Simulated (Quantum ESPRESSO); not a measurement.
Quantum ESPRESSO run on a (110) slab of Ta (cut from a parent of space group no. 229; 3 atoms in the cell): self-consistent single point

Method: PBE, GBRV 1.5 ultrasoft (PBE) pseudopotentials (plane waves; Quantum ESPRESSO 7.5).

Input:

```fortran
&control
  calculation = 'scf'
  prefix = 'scf'
  outdir = './out'
  pseudo_dir = './'
  tprnfor = .true.
  tstress = .true.
/
&system
  ibrav = 0
  celldm(1) = 5.4276206435
  nat = 3
  ntyp = 1
  ecutwfc = 40
  ecutrho = 320
  occupations = 'smearing'
  smearing = 'gaussian'
  degauss = 0.0073499
/
&electrons
  conv_thr = 1.0e-11
  mixing_beta = 0.3
/
ATOMIC_SPECIES
Ta   180.9479  ta_pbe_v1.uspp.F.UPF
ATOMIC_POSITIONS crystal
Ta    0.0000000000    0.0000000000    0.3745280000
Ta    1.0000000000    0.5000000000    0.5000000000
Ta    1.0000000000    1.0000000000    0.6254720000
K_POINTS automatic
9 9 1  0 0 0
CELL_PARAMETERS alat
   1.0000000000    -0.0000000118     0.0000000000
  -1.3333332865     0.9428090699     0.0000000000
   0.0000000000     0.0000000000     6.5073420014
```

Output, abridged:

```
     Message from routine setup:
     using ibrav=0 with symmetry is DISCOURAGED, use correct ibrav instead
     G-vector sticks info
     --------------------
     sticks:   dense  smooth     PW     G-vecs:    dense   smooth      PW
     Sum         709     345    129                94941    33463    7603

     bravais-lattice index     =            0
     lattice parameter (alat)  =       5.4276  a.u.
     unit-cell volume          =     980.9702 (a.u.)^3
     number of atoms/cell      =            3
     number of atomic types    =            1
     number of electrons       =        39.00
     number of Kohn-Sham states=           24
     kinetic-energy cutoff     =      40.0000  Ry
     charge density cutoff     =     320.0000  Ry
     scf convergence threshold =      1.0E-11
     mixing beta               =       0.3000
     number of iterations used =            8  plain     mixing
     Exchange-correlation= SLA  PW   PBE  PBE
                           (   1   4   3   4   0   0   0)

     crystal axes: (cart. coord. in units of alat)
               a(1) = (   1.000000  -0.000000   0.000000 )
               a(2) = (  -1.333333   0.942809   0.000000 )
               a(3) = (   0.000000   0.000000   6.507342 )

     reciprocal axes: (cart. coord. in units 2 pi/alat)
               b(1) = (  1.000000  1.414213 -0.000000 )
               b(2) = (  0.000000  1.060660 -0.000000 )
               b(3) = ( -0.000000 -0.000000  0.153673 )

     ./ta_pbe_v1.uspp.F.UPF
     Pseudo is Ultrasoft + core correction, Zval = 13.0
     Using radial grid of  921 points,  7 beta functions with:
     Q(r) pseudized with  6 coefficients,  rinner =    1.300   1.300   1.300
                                                       1.300   1.300   1.300
                                                       1.300

     atomic species   valence    mass     pseudopotential
     Ta               13.00   180.94790     Ta( 1.00)

      4 Sym. Ops., with inversion, found

   Cartesian axes

     site n.     atom                  positions (alat units)
         1        Ta     tau(   1) = (   0.0000000   0.0000000   2.4371818  )
         2        Ta     tau(   2) = (   0.3333334   0.4714045   3.2536710  )
         3        Ta     tau(   3) = (  -0.3333333   0.9428091   4.0701602  )

     number of k points=    41  Gaussian smearing, width (Ry)=  0.0073
                       cart. coord. in units 2pi/alat
        k(    1) = (   0.0000000   0.0000000   0.0000000), wk =   0.0246914
        k(    2) = (   0.0000000   0.1178511   0.0000000), wk =   0.0493827
        k(    3) = (   0.0000000   0.2357023   0.0000000), wk =   0.0493827
   [... 38 lines left out ...]

     Dense  grid:    94941 G-vectors     FFT dimensions: (  32,  54, 216)

     Smooth grid:    33463 G-vectors     FFT dimensions: (  24,  36, 144)

     Initial potential from superposition of free atoms

     starting charge      38.9967, renormalised to      39.0000

     negative rho (up, down):  2.850E-01 0.000E+00

     Self-consistent Calculation

     iteration #  1     ecut=    40.00 Ry     beta= 0.30
     Davidson diagonalization with overlap
     ethr =  1.00E-02,  avg # of iterations =  2.0

     negative rho (up, down):  2.880E-01 0.000E+00

     total energy              =    -424.94018514 Ry
     estimated scf accuracy    <       1.42373670 Ry

     iteration #  2     ecut=    40.00 Ry     beta= 0.30
     Davidson diagonalization with overlap
     ethr =  3.65E-03,  avg # of iterations =  4.4

     negative rho (up, down):  2.884E-01 0.000E+00

     total energy              =    -424.70686060 Ry
     estimated scf accuracy    <      12.80490099 Ry

     iteration #  3     ecut=    40.00 Ry     beta= 0.30
     Davidson diagonalization with overlap
     ethr =  3.65E-03,  avg # of iterations =  4.1

     negative rho (up, down):  2.912E-01 0.000E+00

     total energy              =    -425.43780391 Ry
     estimated scf accuracy    <       0.05508133 Ry

   [... 12 blocks of this kind left out ...]

     iteration # 16     ecut=    40.00 Ry     beta= 0.30
     Davidson diagonalization with overlap
     ethr =  3.69E-12,  avg # of iterations =  2.9

     negative rho (up, down):  2.960E-01 0.000E+00

     total energy              =    -425.46425592 Ry
     estimated scf accuracy    <          2.6E-11 Ry

     iteration # 17     ecut=    40.00 Ry     beta= 0.30
     Davidson diagonalization with overlap
     ethr =  1.00E-13,  avg # of iterations =  4.7

     negative rho (up, down):  2.960E-01 0.000E+00

     End of self-consistent calculation

          k = 0.0000 0.0000 0.0000 (  4241 PWs)   bands (ev):

   -63.4486 -63.4434 -63.1716 -30.3023 -30.0437 -29.5956 -29.5443 -29.4650
   -29.3457 -29.3457 -29.2363 -29.1825  -3.1017  -1.4817  -0.3811   2.7629
     3.4468   3.7419   3.9249   4.3212   4.5352   5.0784   5.4706   7.3705

          k = 0.0000 0.1179 0.0000 (  4223 PWs)   bands (ev):

   -63.4418 -63.4372 -63.1659 -30.2742 -30.0461 -29.6427 -29.6394 -29.4331
   -29.3964 -29.3900 -29.3025 -29.2104  -2.7177  -1.1069   0.0194   2.8171
     3.4792   3.6500   3.7954   4.2338   4.6752   4.6962   5.5787   7.1455

   [... 39 blocks of this kind left out ...]

     the Fermi energy is     4.1757 ev

!    total energy              =    -425.46425592 Ry
     estimated scf accuracy    <          8.6E-12 Ry
     smearing contrib. (-TS)   =      -0.00178482 Ry
     internal energy E=F+TS    =    -425.46247110 Ry

     The total energy is F=E-TS. E is the sum of the following terms:
     one-electron contribution =   -1688.55069027 Ry
     hartree contribution      =     842.62829334 Ry
     xc contribution           =    -126.44598774 Ry
     ewald contribution        =     546.90591358 Ry

     convergence has been achieved in  17 iterations

     negative rho (up, down):  2.960E-01 0.000E+00

     Forces acting on atoms (cartesian axes, Ry/au):

     atom    1 type  1   force =     0.00000000    0.00000000    0.01794861
     atom    2 type  1   force =     0.00000000    0.00000000    0.00000000
     atom    3 type  1   force =     0.00000000    0.00000000   -0.01794861

     Total force =     0.025383     Total SCF correction =     0.000003

     negative rho (up, down):  2.960E-01 0.000E+00
          total   stress  (Ry/bohr**3)                   (kbar)     P=      -47.90
  -0.00038261  -0.00000161   0.00000000          -56.28       -0.24        0.00
  -0.00000161  -0.00038375   0.00000000           -0.24      -56.45        0.00
   0.00000000   0.00000000  -0.00021054            0.00        0.00      -30.97

   JOB DONE.
```

The run converged in 17 iterations.

The starting cell has typed, rounded lattice constants, without a prior relaxation at this level. The slab is cut from that crystal, and its faces are unrelaxed. Its lattice was rescaled by up to half a per cent. Spin polarisation is off.

Cost on one core of a shared machine: roughly 3 min.
